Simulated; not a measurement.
## How fast states decay through KSrCSe3F

A new crystal, KSrCSe3F: structure, gap and complex bands. It is built by putting Se for O in the KSrCO3F structure of space group P-6m2, with the volume rescaled by atomic radii. The parent structure comes from the Materials Project.

Program: an electronic-structure code. Level of theory: PBE DFT, plane waves, PAW files, in the first sound run; inputs show where later runs differ. Results are calculated unless marked as measured.

Report form: the programs' logs are mostly left out.

The structure was built from a prototype and need not be the compound's stable phase.

### Step 1. The starting structure

The structure is hexagonal, space group P-6m2 (No. 187). The conventional cell has a = 5.867 Å, b = 5.867 Å, c = 5.262 Å, α = 90.00°, β = 90.00°, γ = 120.00°. Nearest to K lie 6 Se at 3.27 Å and 3 F at 3.39 Å. Nearest to Sr lie 2 F at 2.63 Å and 6 Se at 2.94 Å and 3 C at 3.39 Å. Nearest to C lie 3 Se at 1.44 Å and 3 Sr at 3.39 Å. Se has 1 C at 1.44 Å and 2 Se at 2.49 Å and 2 Sr at 2.94 Å and 2 K at 3.27 Å nearest. F has 2 Sr at 2.63 Å and 3 K at 3.39 Å nearest. It derives from KSrCO3F. Se for O in the KSrCO3F structure of space group P-6m2. Farther neighbours and most contacts between anions are not listed.

### Step 2. Cell and atoms at rest

The substituted atoms don't fit the parent's cell, so cell and atoms relax together. A small smearing keeps the run stable in case the gap closes on the way.

input.yaml

```yaml
crystal:
  lattice:
    - [5.8671953556, 0.0, 0.0]
    - [-2.9335976778, 5.0811402269, 0.0]
    - [0.0, 0.0, 5.2623196476]
  atoms:
    - { symbol: K, position: [0.6666666667, 0.3333333333, 0.0] }
    - { symbol: Sr, position: [0.3333333333, 0.6666666667, 0.5] }
    - { symbol: C, position: [0.0, 0.0, 0.5] }
    - { symbol: Se, position: [0.8583906667, 0.7167813333, 0.5] }
    - { symbol: Se, position: [0.8583906667, 0.1416093333, 0.5] }
    - { symbol: Se, position: [0.2832186667, 0.1416093333, 0.5] }
    - { symbol: F, position: [0.3333333333, 0.6666666667, 0.0] }
kpoints:
  mp_grid: { grid: [4, 4, 4] }
scf:
  occupations: { method: gaussian, width: 0.03 }
hamiltonian:
  xc: pbe
output:
  forces: true
  stress: true
relax:
  f_tol: 0.02
  max_steps: 60
  cell: {}
```

Started as:

```console
$ dft run input.yaml --threads 2 --pin off --max-ram 4096MiB --backend cpu --events-out ev --progress --plain --runs-dir out
```

Elapsed: 35 s, on 2 threads of Intel Xeon 6975P-C (Granite Rapids), shared host; peak memory 0.55 GiB; 66 s of CPU time.

The steps of the relaxation:

```csv
step,energy less that of the first step (eV),largest force component (eV/Å),pressure (GPa),volume (Å³)
1,0.0000,30.0275,51.31,156.88
2,-11.3044,9.5225,18.68,172.05
3,-13.7464,4.1754,7.47,186.00
4,-14.5631,0.8794,2.28,189.36
5,-14.6398,0.3651,-0.14,196.60
6,-14.6532,0.0346,-0.16,194.77
7,-14.6540,0.0063,-0.06,194.35
8,-14.6543,0.0006,0.00,194.03
9*,-14.8531,0.0128,1.20,194.03
10,-14.8949,0.0064,0.44,199.19
11,-14.9001,0.0028,0.06,202.25
12,-14.8998,0.0024,0.00,202.73
13*,-14.9075,0.0023,0.02,202.73
```

Relaxation steps marked * repeat the geometry before them on a plane-wave basis chosen anew for their cell, so energy and pressure can jump there.

The run keeps the 12 symmetry operations that it works with, so distortions that break them were not tested.

| cell as run | before | after | change |
| --- | --- | --- | --- |
| a (Å) | 5.867 | 6.956 | +18.6 % |
| b (Å) | 5.867 | 6.956 | +18.6 % |
| c (Å) | 5.262 | 4.838 | -8.1 % |
| volume (Å³/atom) | 22.41 | 28.96 | +29.2 % |

The atoms that moved most (Å, as changes of fractional coordinates times the final cell):

```csv
atom,dx,dy,dz,length
Se5,-0.129,0.075,0.000,0.149
Se4,0.000,-0.149,0.000,0.149
Se6,0.129,0.075,0.000,0.149
```

Final coordinates:

```cif
data_structure
_symmetry_space_group_name_H-M 'P 1'
_symmetry_Int_Tables_number 1
_cell_length_a 6.9563
_cell_length_b 6.9563
_cell_length_c 4.8377
_cell_angle_alpha 90.000
_cell_angle_beta 90.000
_cell_angle_gamma 120.000
_cell_volume 202.73
loop_
_atom_site_label
_atom_site_type_symbol
_atom_site_fract_x
_atom_site_fract_y
_atom_site_fract_z
_atom_site_occupancy
K1 K 0.66667 0.33333 0.00000 1
Sr2 Sr 0.33333 0.66667 0.50000 1
C3 C 0.00000 0.00000 0.50000 1
Se4 Se 0.84601 0.69202 0.50000 1
Se5 Se 0.84601 0.15399 0.50000 1
Se6 Se 0.30798 0.15399 0.50000 1
F7 F 0.33333 0.66667 0.00000 1
```

Numbers from this step:

* free energy: -22553.4089 eV
* Fermi energy: 4.659 eV
* pressure: 0.01631 GPa

The largest force component on a free atom ends at 0.0023 eV/Å.

### Step 3. Band edges

The energy window and the wavevectors of the next steps follow from the band edges, so these are searched first, off the mesh as well.

input.yaml

```yaml
crystal:
  lattice:
    - [6.9563039327, 0.0, 0.0]
    - [-3.4781519664, 6.0243359222, 0.0]
    - [0.0, 0.0, 4.8376514264]
  atoms:
    - { symbol: K, position: [0.6666666667, 0.3333333333, 0.0] }
    - { symbol: Sr, position: [0.3333333333, 0.6666666667, 0.5] }
    - { symbol: C, position: [0.0, 0.0, 0.5] }
    - { symbol: Se, position: [0.8460102657, 0.6920205315, 0.5] }
    - { symbol: Se, position: [0.8460102657, 0.1539897343, 0.5] }
    - { symbol: Se, position: [0.3079794685, 0.1539897343, 0.5] }
    - { symbol: F, position: [0.3333333333, 0.6666666667, 0.0] }
kpoints:
  mp_grid: { grid: [6, 6, 4] }
  band_path: { path: [VBM, CBM], npoints: 30 }
scf:
  occupations: { method: fixed }
hamiltonian:
  xc: pbe
output:
  eigenvalues: true
  write_potential: true
  write_density: true
  volumetric_format: npy
```

The job ended after 14 s (2 threads; peak memory 0.57 GiB).

This step gave:

| Quantity | Value |
| --- | --- |
| free energy | -22553.4100 eV |
| Fermi energy | 4.389 eV |
| gap on the k-mesh | 0.5390 eV |
| gap on path | 0.5390 eV, by band count; negative where bands overlap |
| direct gap on path | 0.5390 eV |
| edge places on path | 0, 0 1/A along the path |

Levels at VBM (eV): -5.04, -5.04, -4.31, -4.29, -3.40, -3.40, -1.47, -1.47, -1.40, -1.40, 0.00, 0.54, 1.93, 3.87, 4.23, 4.23, 4.32, 4.32, 5.37.

The searched edges give 0.539 eV, as on the mesh.

### Step 4. Decaying states in the gap, plane (001), k-mesh 4×4×6

This step: PBE DFT, plane waves, PAW files; complex bands by layer matching along the plane's normal.

The same crystal is laid in a cell whose first two vectors span the (001) plane (indices of the standard conventional cell, whose axes can be ordered otherwise than in the bulk input). At fixed energy and wavevector in the plane the solver finds all kz, real and complex. A few wavevectors are listed, (0, 0) and (0.5, 0) in units of the plane's reciprocal vectors; the slowest state needn't be among them.

input.yaml

```yaml
crystal:
  lattice:
    - [6.956303933, 0.0, 0.0]
    - [3.478151966, 6.024335922, 0.0]
    - [0.0, 0.0, 4.837651426]
  atoms:
    - { symbol: K, position: [0.3333333333, 0.3333333333, 0.0] }
    - { symbol: Sr, position: [0.6666666667, 0.6666666667, 0.5] }
    - { symbol: C, position: [0.0, 0.0, 0.5] }
    - { symbol: Se, position: [0.1539897343, 0.6920205315, 0.5] }
    - { symbol: Se, position: [0.6920205315, 0.1539897343, 0.5] }
    - { symbol: Se, position: [0.1539897343, 0.1539897343, 0.5] }
    - { symbol: F, position: [0.6666666667, 0.6666666667, 0.0] }
kpoints:
  mp_grid: { grid: [4, 4, 6] }
scf:
  occupations: { method: fixed }
hamiltonian:
  xc: pbe
output:
  eigenvalues: true
  transmission:
    leads: [[0, 0]]
    kpoints: [[0.0, 0.0], [0.5, 0.0]]
    e_range: [-1.0, 1.54]
    de: 0.05
```

Run time: 88 s. Hardware: 2 threads; peak memory 1.3 GiB.

Numbers from this step:

```yaml
free_energy: -22553.4090 eV
gap_on_the_k_mesh: 0.5387 eV
level_to_which_the_leads_are_filled: 0.2693 eV from the Fermi level
decay_constant_at_the_filling_level_zone_centre: 0.2916 Å⁻¹
decay_constant_at_the_filling_level_slowest_listed_point: 0.2916 Å⁻¹
```

K parallel (0, 0); values up to 1.5 1/Å, a degenerate pair printed once or twice; energies at which all values exceed this have no row. Im kz of the slowest decaying states against energy, zero at the highest filled level on the SCF mesh:

| energy (eV) | decay 1 (Å⁻¹) | decay 2 (Å⁻¹) | decay 3 (Å⁻¹) | decay 4 (Å⁻¹) |
| --- | --- | --- | --- | --- |
| -1.00 | 0.273 | 0.428 | 0.551 | 0.610 |
| -0.90 | 0.329 | 0.432 | 0.551 | 0.594 |
| -0.80 | 0.370 | 0.436 | 0.552 | 0.578 |
| -0.70 | 0.402 | 0.440 | 0.551 | 0.560 |
| -0.60 | 0.427 | 0.443 | 0.541 | 0.551 |
| -0.50 | 0.446 | 0.448 | 0.520 | 0.550 |
| -0.40 | 0.448 | 0.466 | 0.498 | 0.548 |
| -0.30 | 0.450 | 0.475 | 0.481 | 0.546 |
| -0.20 | 0.449 | 0.452 | 0.494 | 0.543 |
| -0.10 | 0.414 | 0.421 | 0.453 | 0.505 |
| 0.00 | 0.00912 | 0.390 | 0.453 | 0.514 |
| 0.10 | 0.355 | 0.452 | 0.493 | 0.523 |
| 0.20 | 0.314 | 0.450 | 0.525 | 0.530 |
| 0.30 | 0.266 | 0.446 | 0.520 | 0.536 |
| 0.40 | 0.205 | 0.440 | 0.514 | 0.541 |
| 0.50 | 0.108 | 0.430 | 0.510 | 0.546 |
| 0.60 | 0.417 | 0.506 | 0.550 | 0.666 |
| 0.70 | 0.399 | 0.503 | 0.553 | 0.661 |
| 0.80 | 0.377 | 0.501 | 0.556 | 0.657 |
| 0.90 | 0.350 | 0.499 | 0.558 | 0.655 |
| 1.00 | 0.316 | 0.498 | 0.560 | 0.653 |
| 1.10 | 0.274 | 0.498 | 0.561 | 0.651 |
| 1.20 | 0.219 | 0.497 | 0.562 | 0.650 |
| 1.30 | 0.134 | 0.497 | 0.562 | 0.649 |
| 1.40 | 0.0738 | 0.497 | 0.562 | 0.649 |
| 1.50 | 0.120 | 0.496 | 0.561 | 0.649 |

K parallel (0.5, 0); values up to 1.5 1/Å, a degenerate pair printed once or twice; energies at which all values exceed this have no row. Table of Im kz of the slowest decaying states by energy, zero at the highest filled level on the SCF mesh:

```
energy (eV)  decay 1 (Å⁻¹)  decay 2 (Å⁻¹)  decay 3 (Å⁻¹)  decay 4 (Å⁻¹)
      -1.00          0.221          0.257          0.441          0.504
      -0.90          0.253          0.427          0.446          0.580
      -0.80          0.279          0.300          0.436          0.450
      -0.70          0.300          0.454          0.457          0.472
      -0.60          0.318          0.459          0.476          0.559
      -0.50          0.333          0.462          0.493          0.577
      -0.40          0.346          0.466          0.507          0.576
      -0.30          0.357          0.469          0.519          0.574
      -0.20          0.367          0.473          0.529          0.573
      -0.10          0.376          0.476          0.538          0.572
       0.00          0.383          0.478          0.545          0.571
       0.10          0.390          0.481          0.551          0.570
       0.20          0.396          0.484          0.557          0.569
       0.30          0.401          0.486          0.561          0.568
       0.40          0.405          0.489          0.565          0.568
       0.50          0.408          0.491          0.568          0.568
       0.60          0.411          0.493          0.569          0.570
       0.70          0.413          0.495          0.571          0.571
       0.80          0.415          0.497          0.573          0.575
       0.90          0.416          0.499          0.570          0.573
       1.00          0.417          0.500          0.503          0.574
       1.10          0.398          0.417          0.501          0.574
       1.20          0.212          0.417          0.502          0.573
       1.30          0.417          0.502          0.572          0.633
       1.40          0.415          0.502          0.571          0.650
       1.50          0.203          0.414          0.501          0.569
```

At the listed wavevectors the last open channel is at -0.85 eV and the next at +0.55 eV on the grid, wider than the gap, since narrow bands can fall between grid energies. At +0.25 eV, the grid energy nearest the filling level (the middle of the gap on the SCF mesh), the slowest state at the listed wavevectors decays with κ = 0.292 Å⁻¹, its amplitude falling by e over 3.4 Å. Through 1 nm of this crystal that state's transmission falls by exp(−2 × 0.292 Å⁻¹ × 10 Å) = 0.0029.

### Step 5. Decay over the two-dimensional zone

The listed points could miss the slowest state, so one energy near mid-gap is solved on a mesh of 8×8.

Changes to input.yaml since step 4:

```diff
@@ -21,6 +21,2 @@
   eigenvalues: true
-  transmission:
-    leads: [[0, 0]]
-    kpoints: [[0.0, 0.0], [0.5, 0.0]]
-    e_range: [-1.0, 1.54]
-    de: 0.05
+  transmission: { leads: [[0, 0]], kmesh: [8, 8], e_range: [0.27, 0.28], de: 0.05 }
```

Elapsed: 26 s, on 2 threads; peak memory 1.3 GiB.

This step gave:

```
least decay constant on the mesh : 0.2818 Å⁻¹
```

Slowest decay constant (1/Å; 0 where a channel is open) over k1 and k2. At 0.2700 eV from the Fermi level.

Ten even steps from '_' (0.282) to '@' (0.466):
```
********##%%%%##
##**##%%@@@@@@%%
****%%@@----@@%%
**##@@--__--@@##
**%%@@----@@%%**
##%%@@@@@@%%##**
**##%%%%##******
****##******##**
```
Columns: k1 (b1) from -0.5 to 0.375; rows upwards: k2 (b2) from -0.5 to 0.375.

The least value on the mesh is 0.282 Å⁻¹ at +0.27 eV. At that energy the listed points give about 0.281 Å⁻¹ by interpolation, so the mesh holds no clearly slower state.

### Step 6. Complex bands, plane (100), k-mesh 4×6×4

The same for the (100) plane, at (0, 0) and (0, -0.5), to see how the decay depends on direction.

input.yaml

```yaml
crystal:
  lattice:
    - [6.956303933, 0.0, 0.0]
    - [0.0, 4.837651426, 0.0]
    - [3.478151966, 0.0, 6.024335922]
  atoms:
    - { symbol: K, position: [0.6666666667, 0.0, 0.6666666667] }
    - { symbol: Sr, position: [0.3333333333, 0.5, 0.3333333333] }
    - { symbol: C, position: [0.0, 0.5, 0.0] }
    - { symbol: Se, position: [0.8460102657, 0.5, 0.8460102657] }
    - { symbol: Se, position: [0.3079794685, 0.5, 0.8460102657] }
    - { symbol: Se, position: [0.8460102657, 0.5, 0.3079794685] }
    - { symbol: F, position: [0.3333333333, 0.0, 0.3333333333] }
kpoints:
  mp_grid: { grid: [4, 6, 4] }
scf:
  occupations: { method: fixed }
hamiltonian:
  xc: pbe
output:
  eigenvalues: true
  transmission:
    leads: [[0, 0]]
    kpoints: [[0.0, 0.0], [0.0, -0.5]]
    e_range: [-1.0, 1.54]
    de: 0.05
```

The job ended after 52 s (2 threads; peak memory 1 GiB).

This step gave:

| Item | Value |
| --- | --- |
| decay constant at the filling level, zone centre | 0.1559 Å⁻¹ |
| decay constant at the filling level, slowest listed point | 0.1468 Å⁻¹ |

K parallel (0, 0); values up to 1.5 1/Å, a degenerate pair printed once or twice; energies at which all values exceed this have no row. The Im kz of the slowest decaying states by energy, zero at the highest filled level on the SCF mesh:

| energy (eV) | decay 1 (Å⁻¹) | decay 2 (Å⁻¹) | decay 3 (Å⁻¹) | decay 4 (Å⁻¹) |
| --- | --- | --- | --- | --- |
| -1.000 | 0.110 | 0.174 | 0.336 | 0.438 |
| -0.800 | 0.200 | 0.423 | 0.430 | 0.549 |
| -0.600 | 0.217 | 0.420 | 0.466 | 0.582 |
| -0.400 | 0.230 | 0.409 | 0.490 | 0.605 |
| -0.200 | 0.237 | 0.397 | 0.503 | 0.622 |
| 0.000 | 0.0638 | 0.241 | 0.383 | 0.508 |
| 0.200 | 0.144 | 0.241 | 0.368 | 0.506 |
| 0.400 | 0.184 | 0.236 | 0.352 | 0.499 |
| 0.600 | 0.211 | 0.224 | 0.336 | 0.486 |
| 0.800 | 0.205 | 0.230 | 0.320 | 0.463 |
| 1.000 | 0.173 | 0.243 | 0.304 | 0.424 |
| 1.200 | 0.119 | 0.253 | 0.290 | 0.344 |
| 1.400 | 0.259 | 0.275 | 0.602 | 0.647 |

K parallel (0, -0.5); values up to 1.5 1/Å, a degenerate pair printed once or twice; energies at which all values exceed this have no row. The Im kz of the slowest decaying states by energy, zero at the highest filled level on the SCF mesh:

```
energy (eV)  decay 1 (Å⁻¹)  decay 2 (Å⁻¹)  decay 3 (Å⁻¹)  decay 4 (Å⁻¹)
      -1.00          0.164          0.178          0.230          0.457
      -0.90         0.0974          0.194          0.242          0.489
      -0.80          0.207          0.250          0.491          0.513
      -0.70          0.219          0.255          0.487          0.533
      -0.60          0.229          0.258          0.482          0.550
      -0.50          0.237          0.259          0.478          0.564
      -0.40          0.245          0.257          0.473          0.575
      -0.30          0.251          0.253          0.468          0.585
      -0.20          0.246          0.256          0.462          0.593
      -0.10          0.238          0.260          0.457          0.600
       0.00        0.00169          0.226          0.264          0.451
       0.10         0.0969          0.211          0.266          0.445
       0.20          0.133          0.192          0.268          0.438
       0.30          0.159          0.166          0.270          0.432
       0.40          0.131          0.178          0.270          0.425
       0.50         0.0712          0.194          0.270          0.418
       0.60          0.207          0.268          0.410          0.623
       0.70          0.218          0.266          0.403          0.624
       0.80          0.228          0.263          0.395          0.624
       0.90          0.236          0.259          0.387          0.624
       1.00          0.242          0.253          0.380          0.623
       1.10          0.246          0.248          0.372          0.622
       1.20          0.238          0.253          0.364          0.621
       1.30          0.103          0.227          0.257          0.356
       1.40          0.162          0.214          0.260          0.349
       1.50          0.197          0.201          0.262          0.341
```

K parallel (0, -0.5). The Re kz of states that move upwards, channel 1 by energy, zero at the highest filled level on the SCF mesh:

| energy (eV) | Re kz of states that move upwards, channel 1 (Å⁻¹) |
| --- | --- |
| -1.00 | - |
| -0.90 | - |
| -0.75 | -0.393 |
| -0.65 | -0.336 |
| -0.50 | -0.270 |
| -0.40 | -0.230 |
| -0.30 | -0.192 |
| -0.15 | -0.128 |
| -0.05 | -0.0717 |
| 0.00 | - |
| 0.05 | - |
| 0.20 | - |
| 0.30 | - |
| 0.45 | - |
| 0.55 | 0.0406 |
| 0.65 | 0.129 |
| 0.80 | 0.210 |
| 0.90 | 0.258 |
| 1.00 | 0.308 |
| 1.15 | 0.398 |
| 1.25 | - |
| 1.40 | - |
| 1.50 | - |

At the listed wavevectors the last open channel is at -0.05 eV and the next at +0.55 eV on the grid. At +0.25 eV, the grid energy nearest the filling level (the middle of the gap on the SCF mesh), the slowest state at the listed wavevectors decays with κ = 0.147 Å⁻¹, its amplitude falling by e over 6.8 Å; the first such run, plane (001), gave 0.292 Å⁻¹.

(Continued in part 2 of 2.)

[Logs are printed without paths, hosts, clocks, repeated set-up lines and the standing remarks that a program may print on its own settings, such as how far it seeks lower states.]

[Hosts, paths, dates, database ids (printed as entryN), source tags and the programs' standing remarks are cut or masked in the printed files.]

[New means built here by substitution; the compound itself may be known and measured.]
